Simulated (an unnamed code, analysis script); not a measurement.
## BaMn2Sb2: magnetic anisotropy by several levels

Aim: the energy of BaMn2Sb2 against the direction of its moments, and how it hangs on mesh and method.

Calculated with the unnamed code; PBE, PAW set soft_1.

### 1. The starting structure

The structure is tetragonal, space group I4/mmm (No. 139). The conventional cell has a = 4.530 Å, b = 4.530 Å, c = 12.944 Å, α = 90.00°, β = 90.00°, γ = 90.00°. Nearest to Ba lie 8 Sb at 3.66 Å and 8 Mn at 3.95 Å. Nearest to Mn lie 4 Sb at 2.70 Å and 4 Mn at 3.20 Å and 4 Ba at 3.95 Å. Sb has 4 Mn at 2.70 Å and 1 Sb at 3.53 Å and 4 Ba at 3.66 Å nearest. Farther neighbours are not listed.

As a file:

```cif
data_structure
_symmetry_space_group_name_H-M 'I4/mmm'
_symmetry_Int_Tables_number 139
_cell_length_a 4.5303
_cell_length_b 4.5303
_cell_length_c 12.9438
_cell_angle_alpha 90.000
_cell_angle_beta 90.000
_cell_angle_gamma 90.000
_cell_volume 265.65
loop_
_atom_site_label
_atom_site_type_symbol
_atom_site_symmetry_multiplicity
_atom_site_Wyckoff_symbol
_atom_site_fract_x
_atom_site_fract_y
_atom_site_fract_z
_atom_site_occupancy
Ba1 Ba 2 a 0.00000 0.00000 0.00000 1
Mn1 Mn 4 d 0.00000 0.50000 0.25000 1
Sb1 Sb 4 e 0.50000 0.50000 0.13623 1
```

The cell comes from the Materials Project, a database of computed structures, and the real compound, where it exists, may take another one.

The cell of this run holds 5 atoms, 2 of them with a starting moment; values «a cell» refer to the cell of the run in question.

### 2. Collinear start 1: ferro ++

The order that a run ends on hangs on its start, so several orders are typed, some in doubled cells, and the lowest is carried on.

input.yaml

```yaml
crystal:
  lattice:
    - [-2.265153, 2.265153, 6.471912]
    - [2.265153, -2.265153, 6.471912]
    - [2.265153, 2.265153, -6.471912]
  atoms:
    - { symbol: Ba, position: [0.0, 0.0, 0.0] }
    - { symbol: Mn, position: [0.75, 0.25, 0.5], spin: 3.5 }
    - { symbol: Mn, position: [0.25, 0.75, 0.5], spin: 3.5 }
    - { symbol: Sb, position: [0.636233, 0.636233, 0.0] }
    - { symbol: Sb, position: [0.363767, 0.363767, 0.0] }
magnetization:
  spin_polarized: true
kpoints:
  mp_grid: { grid: [8, 8, 8] }
hamiltonian:
  xc: pbe
  pseudopotentials: { kind: paw, paw: { folder: soft_1 } }
scf:
  occupations: { method: fermi_dirac, width: 0.05 }
  max_iter: 120
  convergence: { dr2_threshold: 1.0e-08 }
  lower_state_search: "off"
output:
  write_density: true
  write_potential: true
  elf: true
  volumetric_format: npy
```

Run with:

```bash
dft run input.yaml --threads 2 --pin off --max-ram 5632MiB --backend cpu --events-out ev --progress --plain --runs-dir out
```

Numbers of over 12 decimals in the logs are rounded to 6 here.

Log:

```text
Engine: dft, aarch64-unknown-linux-gnu
Pseudopotentials: kind: paw
Pseudopotential: Ba, paw, valence charge 10, recommended cutoff 420 eV (normal), soft_1/Ba.paw
Pseudopotential: Mn, paw, valence charge 15, recommended cutoff 420 eV (normal), soft_1/Mn.paw
Pseudopotential: Sb, paw, valence charge 15, recommended cutoff 420 eV (normal), soft_1/Sb.paw
Functional definition: PBE
  parameter kappa = 0.804
  parameter beta = 0.066725
  exchange = pbe_x(kappa = kappa, mu = beta*pi^2/3)
  correlation = pbe_c(beta = beta)
Crystal: 5 atoms, lattice volume = 132.827 Å³
Basis set: ecut = 420 eV, 2573 PW (Γ)
Bands: 47, of which v1, the nominal top of the filled ones, is band 35 counted from 1 (34 counted from 0)
Symmetry: 16 space group operations
Space group: I4/mmm (ITA 139), of the structure as read, at distance tolerance 5.1e-5 Å
Magnetic group: BNS 139.531 (UNI 1191), of the structure as read, at distance tolerance 5.1e-5 Å
k-points: 59 of 512
Non-local potential: Ba, projectors of the file, l = 0: 3, l = 1: 2, l = 2: 2, l = 3: 2
Non-local potential: Mn, projectors of the file, l = 0: 3, l = 1: 2, l = 2: 3, l = 3: 1
Non-local potential: Sb, projectors of the file, l = 0: 2, l = 1: 2, l = 2: 2, l = 3: 1
PAW form: soft (Blöchl's): semilocal exchange-correlation on the pseudo side does not see the compensation charge
PAW one-centre angular grid: Ba, 194 points (default); XC on 64 Gauss nodes
PAW one-centre angular grid: Mn, 590 points (default); XC on 64 Gauss nodes
PAW one-centre angular grid: Sb, 590 points (default); XC on 64 Gauss nodes
Initial density: superposition of atomic densities (chi_scale 0.1, normalization cell, long waves kept (reshape's long-wave potential 0.01 eV rms))
Starting moments: Σ|m| = 7 μB on 2 of 5 sites
Initial wavefunctions: pseudopotential atomic-orbital guess
Functional: x = pbe(κ = 0.804, μ = 0.219515), c = pbe(β = 0.066725)
SCF iter   1: F=—  HF=-26720.600772 eV  |F-HF|=—  |Δ(HF+E_count)|=         —  Δρ=6.47e-2 (↑4.79e-2 ↓6.47e-2)  dr2=2.22e1  dr2_m=1.42e-1  M=5.820 μB ∫|m|=6.373 μB  β_m=0.30  ethr=3.10e-3  ⟨swp⟩=11.5  Hψ=27688  notcnv=0  defer=22
preconditioner: auto → Kerker (q_TF=auto, 2.452 Å⁻¹)  [metal: Δε(μ)=0.007 eV  Ē_g=7.907 eV  σ=0.050 eV  W_gap=0.03  n_scr=32 (ndim 8)  ℏωp=18.2 eV  f_vac=0.000  D(μ)=4.96/eV (n_scr^D=32)]
spin=Collinear: Kerker preconditioning applied to the charge; magnetization (m = ρ↑ − ρ↓) channel mixes plain (no charge-response kernel on spin).
SCF iter   2: F=—  HF=-26718.734201 eV  |F-HF|=—  |Δ(HF+E_count)|=    1.87e0  Δρ=2.28e-2 (↑1.57e-2 ↓2.28e-2)  dr2=2.63e0  dr2_m=5.57e-2  M=7.076 μB ∫|m|=7.497 μB  β_m=0.30  ethr=3.10e-3  ⟨swp⟩=3.2  Hψ=13440  notcnv=0  defer=270
Mixer restart at iter 2: flushing history
spin-set hold released at iteration 2 (the charge has settled, or the pull on large starting moments outlasts its swing): the magnetisation degrees of freedom join the quasi-Newton model from the next iteration; the mixer history was flushed
SCF iter   3: F=—  HF=-26718.305157 eV  |F-HF|=—  |Δ(HF+E_count)|=   4.29e-1  Δρ=1.41e-2 (↑1.41e-2 ↓9.59e-3)  dr2=1.17e0  dr2_m=5.01e-2  M=6.979 μB ∫|m|=7.448 μB  β_m=0.34  ethr=3.10e-3  ⟨swp⟩=2.7  Hψ=8632  notcnv=0  defer=291
SCF iter   4: F=—  HF=-26718.150492 eV  |F-HF|=—  |Δ(HF+E_count)|=   1.55e-1  Δρ=9.77e-3 (↑8.79e-3 ↓9.77e-3)  dr2=5.36e-1  dr2_m=5.09e-2  M=7.151 μB ∫|m|=7.616 μB  β_m=0.37  ethr=1.68e-3  ⟨swp⟩=2.0  Hψ=6353  notcnv=0  defer=295
SCF iter   5: F=—  HF=-26718.053882 eV  |F-HF|=—  |Δ(HF+E_count)|=   9.66e-2  Δρ=7.86e-3 (↑4.32e-3 ↓7.86e-3)  dr2=1.68e-1  dr2_m=3.07e-2  M=7.406 μB ∫|m|=7.858 μB  β_m=0.79  ethr=7.66e-4  ⟨swp⟩=3.0  Hψ=8565  notcnv=0  defer=300
SCF iter   6: F=—  HF=-26718.036377 eV  |F-HF|=—  |Δ(HF+E_count)|=   1.75e-2  Δρ=9.94e-4 (↑6.98e-4 ↓9.94e-4)  dr2=8.33e-3  dr2_m=6.53e-5  M=7.697 μB ∫|m|=8.124 μB  β_m=0.77  ethr=2.41e-4  ⟨swp⟩=3.5  Hψ=9505  notcnv=0  defer=309
SCF iter   7: F=—  HF=-26718.036134 eV  |F-HF|=—  |Δ(HF+E_count)|=   2.43e-4  Δρ=7.67e-4 (↑4.83e-4 ↓7.67e-4)  dr2=1.94e-3  dr2_m=4.54e-5  M=7.670 μB ∫|m|=8.102 μB  β_m=0.89  ethr=1.19e-5  ⟨swp⟩=2.6  Hψ=8948  notcnv=0  defer=309
SCF iter   8: F=—  HF=-26718.036026 eV  |F-HF|=—  |Δ(HF+E_count)|=   1.08e-4  Δρ=1.90e-4 (↑1.90e-4 ↓1.61e-4)  dr2=2.92e-4  dr2_m=3.00e-6  M=7.673 μB ∫|m|=8.103 μB  β_m=0.94  ethr=2.78e-6  ⟨swp⟩=2.0  Hψ=6248  notcnv=0  defer=309
SCF iter   9: F=—  HF=-26718.036031 eV  |F-HF|=—  |Δ(HF+E_count)|=   5.39e-6  Δρ=6.71e-5 (↑6.71e-5 ↓5.89e-5)  dr2=3.40e-5  dr2_m=2.66e-7  M=7.670 μB ∫|m|=8.100 μB  β_m=0.97  ethr=4.17e-7  ⟨swp⟩=2.2  Hψ=6565  notcnv=0  defer=309
SCF iter  10: F=—  HF=-26718.036038 eV  |F-HF|=—  |Δ(HF+E_count)|=   6.86e-6  Δρ=2.52e-5 (↑1.17e-5 ↓2.52e-5)  dr2=1.93e-6  dr2_m=1.49e-7  M=7.669 μB ∫|m|=8.099 μB  β_m=0.99  ethr=4.86e-8  ⟨swp⟩=2.0  Hψ=7120  notcnv=0  defer=309
SCF iter  11: F=—  HF=-26718.035989 eV  |F-HF|=—  |Δ(HF+E_count)|=   4.90e-5  Δρ=1.14e-5 (↑5.08e-6 ↓1.14e-5)  dr2=5.27e-7  dr2_m=2.05e-8  M=7.669 μB ∫|m|=8.099 μB  β_m=0.99  ethr=2.75e-9  ⟨swp⟩=2.0  Hψ=7111  notcnv=0  defer=309
SCF iter  12: F=—  HF=-26718.035989 eV  |F-HF|=—  |Δ(HF+E_count)|=   1.23e-8  Δρ=3.72e-6 (↑3.72e-6 ↓2.63e-6)  dr2=7.96e-8  dr2_m=5.18e-10  M=7.669 μB ∫|m|=8.099 μB  β_m=1.00  ethr=7.53e-10  ⟨swp⟩=2.2  Hψ=8261  notcnv=0  defer=309
SCF iter  13: F=-26718.035989 eV  HF=-26718.035989 eV  |F-HF|=1.38e-9  |Δ(HF+E_count)|=   4.90e-9  Δρ=7.62e-7 (↑5.07e-7 ↓7.62e-7)  dr2=3.74e-9  dr2_m=1.70e-10  M=7.669 μB ∫|m|=8.099 μB  ethr=1.43e-11  ⟨swp⟩=10.5  Hψ=19365  notcnv=0
SCF 1 converged in 13 iterations: F = -26718.035989 eV  dr2 = 3.74e-9
  greatest PAW one-centre occupation: 1.000 electrons in one spin orbital (limit 2), on the Mn atom at site 2 (counted from 0), in its partial waves of l = 0
SCF converged after 13 iterations
Magnetization: 7.6686 μB (38.8343 up, 31.1657 down)
Absolute magnetization: 8.1083 μB (∫|ρ↑−ρ↓|, with the PAW one-centre terms)
Spin contamination: 0.2867 ħ² per cell (⟨S²⟩ above its minimum at these occupations)
Per-site moments (μB) at R_I (Å): [(0.051010, 1.508382), (3.603715, 1.114469), (3.603715, 1.114469), (-0.053336, 1.114469), (-0.053336, 1.114469)]
Free energy (F): -26718.035989 eV
Harris-Foulkes:  -26718.035989 eV  (|F-HF|=1.38e-9)
Internal energy: -26717.996952 eV  (E = F + TS)
E sigma→0 (E₀):  -26718.016470 eV
Entropy (-TS):   -0.039037 eV (-7.807 meV/atom)
Fermi energy:    10.800978 eV
--- Per-component energies (eV) ---
  E_band       = -937.454413
  E_kinetic    = 1117.481137
  E_local      = -9833.484011  (includes V_loc(G=0)·N_el)
  E_nonlocal   = 1807.182932
  E_hartree    = 4016.683864
  E_xc         = -609.485955
  E_vxc        = -582.867141  (∫ρ·V_xc dr)
  E_paw        = -16951.816441  (= ΣΔE_a)
  E_vpaw       = -1479.133336  (= ΣTr[D̂ρ^β])
  E_aug_tail   = 0.000471  (compensation charges beyond the density's cutoff)
  E_ewald      = -6264.558950
  E_smearing   = -0.039037  (= −TS)
  E_closure    = 0.000000  (closes the sum)
  Σ components = -26718.035989   (vs F -26718.035989, Δ=0.00e0)
--- Band table (eV; the first three rows and the last of 118) ---
  k-point 0 ↑: bands = [... 31 lower, 8.3386, 8.4813, 8.8804, 9.2260, 9.2260, 9.4144, 10.9468, 11.6358, ... 8 higher]
  k-point 1 ↑: bands = [... 31 lower, 8.3612, 8.4803, 8.7741, 8.7919, 9.1127, 9.6226, 10.4631, 10.7579, ... 8 higher]
  k-point 2 ↑: bands = [... 31 lower, 8.2475, 8.3632, 8.5817, 8.6108, 8.7822, 9.6397, 9.9419, 10.2172, ... 8 higher]
  k-point 58 ↓: bands = [... 31 lower, 10.5001, 10.7153, 12.0702, 12.0702, 12.1613, 12.3483, 12.7714, 12.8198, ... 8 higher]
```

Elapsed: 34 s, on 2 threads of Arm Neoverse V1, shared host; peak memory 0.79 GiB.

Reading the cycles: dr2 is the Hartree energy of the density residual (eV), the measure of convergence; HF is the Harris–Foulkes estimate of the energy, which meets the free energy F at convergence.

It ends ferromagnetic, with 3.60 μB on the largest site.

### 3. Collinear start 2: antiferro q=(1/2,1/2,1/2) +--+

A self-consistent run from these starting moments shows which magnetic state they lead to.

input.yaml, the sections that differ from step 2:

```yaml
crystal:
  lattice:
    - [-4.530306, 4.530306, 12.943824]
    - [0.0, 0.0, 12.943824]
    - [0.0, 4.530306, 0.0]
  atoms:
    - { symbol: Ba, position: [0.0, 0.0, 0.0] }
    - { symbol: Ba, position: [0.5, 0.0, 0.0] }
    - { symbol: Mn, position: [0.0, 0.25, 0.5], spin: 3.5 }
    - { symbol: Mn, position: [0.5, 0.25, 0.5], spin: -3.5 }
    - { symbol: Mn, position: [0.5, 0.75, 0.5], spin: -3.5 }
    - { symbol: Mn, position: [0.0, 0.75, 0.5], spin: 3.5 }
    - { symbol: Sb, position: [0.0, 0.636233, 0.0] }
    - { symbol: Sb, position: [0.5, 0.636233, 0.0] }
    - { symbol: Sb, position: [0.0, 0.363767, 0.0] }
    - { symbol: Sb, position: [0.5, 0.363767, 0.0] }
kpoints:
  mp_grid: { grid: [4, 8, 8] }
# magnetization, hamiltonian, scf: as in step 2
# output: removed
```

Log:

```text
[...]
Free energy (F): -53436.906701 eV
[...]
Internal energy: -53436.875633 eV  (E = F + TS)
E sigma→0 (E₀):  -53436.891167 eV
Entropy (-TS):   -0.031068 eV (-3.107 meV/atom)
Fermi energy:    10.971409 eV
[...]
[key lines of the parts left out:]
SCF converged after 15 iterations
Magnetization: 0.0000 μB (70.0000 up, 70.0000 down)
```

Elapsed: 45 s, on 2 threads; peak memory 1.4 GiB.

It ends antiferromagnetic, with 3.67 μB on the largest site.

### 4. Collinear start 3: antiferro +-

The density is converged from the given moments; the state reached depends on that start.

input.yaml, the sections that differ from step 3:

```yaml
crystal:
  lattice:
    - [-2.265153, 2.265153, 6.471912]
    - [2.265153, -2.265153, 6.471912]
    - [2.265153, 2.265153, -6.471912]
  atoms:
    - { symbol: Ba, position: [0.0, 0.0, 0.0] }
    - { symbol: Mn, position: [0.75, 0.25, 0.5], spin: 3.5 }
    - { symbol: Mn, position: [0.25, 0.75, 0.5], spin: -3.5 }
    - { symbol: Sb, position: [0.636233, 0.636233, 0.0] }
    - { symbol: Sb, position: [0.363767, 0.363767, 0.0] }
kpoints:
  mp_grid: { grid: [8, 8, 8] }
# magnetization, hamiltonian, scf: as in step 3
```

Log:

```text
[...]
Crystal: 5 atoms, lattice volume = 132.827 Å³
Basis set: ecut = 420 eV, 2573 PW (Γ), FFT grids on a1+a3, a2+a3, a3
Bands: 47, of which v1, the nominal top of the filled ones, is band 35 counted from 1 (34 counted from 0)
Symmetry: 8 space group operations
[...]
k-points: 59 of 512 (time reversal used)
[...]
Per-site moments (μB) at R_I (Å): [(8.315237372208806e-8, 1.508382), (3.671328, 1.114469), (-3.671329, 1.114469), (4.6960391096484227e-8, 1.114469), (4.696039052036559e-8, 1.114469)]
Free energy (F): -26718.512703 eV
[...]
Internal energy: -26718.508539 eV  (E = F + TS)
E sigma→0 (E₀):  -26718.510621 eV
Entropy (-TS):   -0.004164 eV (-0.833 meV/atom)
Fermi energy:    10.840252 eV
[...]
[key lines of the parts left out:]
SCF converged after 16 iterations
Magnetization: -0.0000 μB (35.0000 up, 35.0000 down)
```

Run time: 56 s. Hardware: 2 threads; peak memory 0.74 GiB.

It ends antiferromagnetic, with 3.67 μB on the largest site.

### 5. Collinear start 4: antiferro q=(0,0,1/2) +-+-

input.yaml, the sections that differ from step 4:

```yaml
crystal:
  lattice:
    - [-2.265153, 2.265153, 6.471912]
    - [2.265153, -2.265153, 6.471912]
    - [4.530306, 4.530306, -12.943824]
  atoms:
    - { symbol: Ba, position: [0.0, 0.0, 0.0] }
    - { symbol: Ba, position: [0.0, 0.0, 0.5] }
    - { symbol: Mn, position: [0.75, 0.25, 0.25], spin: 3.5 }
    - { symbol: Mn, position: [0.75, 0.25, 0.75], spin: -3.5 }
    - { symbol: Mn, position: [0.25, 0.75, 0.25], spin: 3.5 }
    - { symbol: Mn, position: [0.25, 0.75, 0.75], spin: -3.5 }
    - { symbol: Sb, position: [0.636233, 0.636233, 0.0] }
    - { symbol: Sb, position: [0.636233, 0.636233, 0.5] }
    - { symbol: Sb, position: [0.363767, 0.363767, 0.0] }
    - { symbol: Sb, position: [0.363767, 0.363767, 0.5] }
kpoints:
  mp_grid: { grid: [8, 8, 4] }
# magnetization, hamiltonian, scf: as in step 4
```

Log:

```text
[...]
Crystal: 10 atoms, lattice volume = 265.655 Å³
Basis set: ecut = 420 eV, 5155 PW (Γ)
Bands: 93, of which v1, the nominal top of the filled ones, is band 70 counted from 1 (69 counted from 0)
Symmetry: 8 space group operations
[...]
k-points: 55 of 256
[...]
Starting moments: Σ|m| = 14 μB on 4 of 10 sites
[...]
Free energy (F): -53436.647238 eV
[...]
Internal energy: -53436.619019 eV  (E = F + TS)
E sigma→0 (E₀):  -53436.633129 eV
Entropy (-TS):   -0.028219 eV (-2.822 meV/atom)
Fermi energy:    10.859885 eV
[...]
[key lines of the parts left out:]
SCF converged after 13 iterations
Magnetization: 0.0000 μB (70.0000 up, 70.0000 down)
```

Wall time 49 s (2 threads); peak memory 1.8 GiB.

It ends antiferromagnetic, with 3.66 μB on the largest site.

### 6. The collinear states

| typed order | atoms | final state | energy (meV/atom) | largest moment (μB) |
| --- | --- | --- | --- | --- |
| ferro ++ | 5 | ferromagnetic | 95.34 | 3.60 |
| antiferro q=(1/2,1/2,1/2) +--+ | 10 | antiferromagnetic | 11.87 | 3.67 |
| antiferro +- | 5 | antiferromagnetic | 0.00 | 3.67 |
| antiferro q=(0,0,1/2) +-+- | 10 | antiferromagnetic | 37.82 | 3.66 |

The session goes on from the lowest state with moments found, typed antiferro +-.

Spin moment in the atom's sphere by atom:

| atom | spin moment in the atom's sphere (μB) |
| --- | --- |
| Ba1 | 0.00 |
| Mn2 | 3.67 |
| Mn3 | -3.67 |
| Sb4 | 0.00 |
| Sb5 | 0.00 |

Tables count atoms from 1; parts of the log count from 0.

### 7. Denser mesh

Levels at the Fermi energy are partly filled, so moments and energy differences can hang on the k-mesh, and the state is solved again on a denser one.

input.yaml, the sections that differ from step 5:

```yaml
crystal:
  lattice:
    - [-2.265153, 2.265153, 6.471912]
    - [2.265153, -2.265153, 6.471912]
    - [2.265153, 2.265153, -6.471912]
  atoms:
    - { symbol: Ba, position: [0.0, 0.0, 0.0] }
    - { symbol: Mn, position: [0.75, 0.25, 0.5], spin: 3.67 }
    - { symbol: Mn, position: [0.25, 0.75, 0.5], spin: -3.67 }
    - { symbol: Sb, position: [0.636233, 0.636233, 0.0] }
    - { symbol: Sb, position: [0.363767, 0.363767, 0.0] }
kpoints:
  mp_grid: { grid: [12, 12, 12] }
basis:
  ecutwfc: 420.0
checkpoint:
  read: start
  write: ck
  compress: false
  write_wavefunctions: false
  write_every: 100000
# magnetization, hamiltonian, scf: as in step 5
```

Run with:

```bash
dft run input.yaml --threads 4 --pin off --max-ram 11264MiB --backend cpu --events-out ev --progress --plain --runs-dir out
```

Log:

```text
[...]
Per-site moments (μB) at R_I (Å): [(2.997447798867579e-7, 1.508382), (3.671035, 1.114469), (-3.671038, 1.114469), (8.58688819792212e-7, 1.114469), (8.586888197972356e-7, 1.114469)]
Free energy (F): -26718.512502 eV
[...]
Internal energy: -26718.508412 eV  (E = F + TS)
E sigma→0 (E₀):  -26718.510457 eV
Entropy (-TS):   -0.004090 eV (-0.818 meV/atom)
Fermi energy:    10.853051 eV
[...]
[key lines of the parts left out:]
SCF converged after 8 iterations
Magnetization: -0.0000 μB (35.0000 up, 35.0000 down)
```

Wall time 47 s (4 threads); peak memory 1.5 GiB.

Spin moment in the atom's sphere by atom:

| atom | spin moment in the atom's sphere (μB) |
| --- | --- |
| Ba1 | 0.00 |
| Mn2 | 3.67 |
| Mn3 | -3.67 |
| Sb4 | 0.00 |
| Sb5 | 0.00 |

The run ends antiferromagnetic, with a net moment of 0 μB a cell.

(Part 1 of 2 ends here.)

[Logs and program files are shortened in this print: banners, set-up blocks, solver, clock and traceback lines can be left out without a mark of their own.]

[Logs are printed without paths, hosts, clocks, repeated set-up lines and the standing remarks that a program may print on its own settings, such as how far it seeks lower states.]

[Hosts, paths, dates, database ids (printed as entryN), source tags and the programs' standing remarks are cut or masked in the printed files.]
